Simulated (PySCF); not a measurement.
Gas-phase reaction: 5 C2H5OH ⇌ 2 C4H6 (butadiene) + 2 CH4 + 5 H2O

Energies from PySCF, thermal terms from the rigid-rotor harmonic-oscillator model, ideal gas at 1 bar. Table values come from the NASA 1993 polynomials. † marks an energy on the PBE0/def2-TZVP geometry and frequencies; other levels use their own. MP2 and CCSD(T) freeze the core. 6-31G* has spherical d functions here. All species are closed-shell singlets. B3LYP is the form with VWN-RPA correlation. For this reaction the table lies outside the span of B3LYP, CCSD(T), M06-2X, MP2, PBE0, r2SCAN, ωB97M-V, ωB97X-V in their largest bases here; which side is off was not settled. MP2 isn't extrapolated to the basis-set limit. CCSD(T) isn't extrapolated to the basis-set limit.

| level | ΔH°(298 K), kJ |
|---|---|
| table | 36.4 |
| B3LYP/def2-TZVP† | (withheld) |
| BLYP/def2-TZVP† | (withheld) |
| CCSD(T)/def2-SVP† | 131.9 |
| HF/6-31G* | 189.2 |
| MP2/def2-SVP† | (withheld) |
| PBE0/def2-QZVP† | 101.7 |
| PBE0/def2-TZVP | (withheld) |
| ωB97X-V/def2-TZVP† | 160.8 |

**Question.** Complete the blanks.

**Answer.** 
- B3LYP/def2-TZVP†, ΔH°(298 K), kJ: 52.2
- BLYP/def2-TZVP†, ΔH°(298 K), kJ: 1.4
- MP2/def2-SVP†, ΔH°(298 K), kJ: 139.3
- PBE0/def2-TZVP, ΔH°(298 K), kJ: 134.9
